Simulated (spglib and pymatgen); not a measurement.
## Zn3Ag structure problem

A powder of Zn₃Ag is hexagonal.

Simulated powder pattern, Fe Kα, λ = 1.93735 Å (kinematic, ideal powder, no thermal factors, no anomalous dispersion; the 18 strongest lines at most, above 1 %, up to 2θ = 90°):

```
2θ (°)  I/Imax (%)
------  ----------
13.00          8.3
26.17          2.5
39.70          1.7
46.27           27
48.27          3.4
53.84           22
53.93          100
73.66           14
85.76           18
87.09          1.3
```

Question: What lattice and cell parameters give these lines?

Answer: Centring P, a = 2.8470 Å, b = 2.8470 Å, c = 8.5584 Å, α = 90.00°, β = 90.00°, γ = 120.00°. Lines: 13.00° (0001), 26.17° (0002), 39.70° (0003), 46.27° (1 0 -1 0), 48.27° (1 0 -1 1), 53.84° (0004), 53.93° (1 0 -1 2), 73.66° (1 0 -1 4), 85.76° (1 1 -2 0), 87.09° (1 0 -1 5). The structure behind the pattern has space group P-6m2 (No. 187); the lines alone need not fix it.

Structure: Materials Project mp-1215497, relaxed with DFT. Worked out with spglib and pymatgen to 0.01 Å.
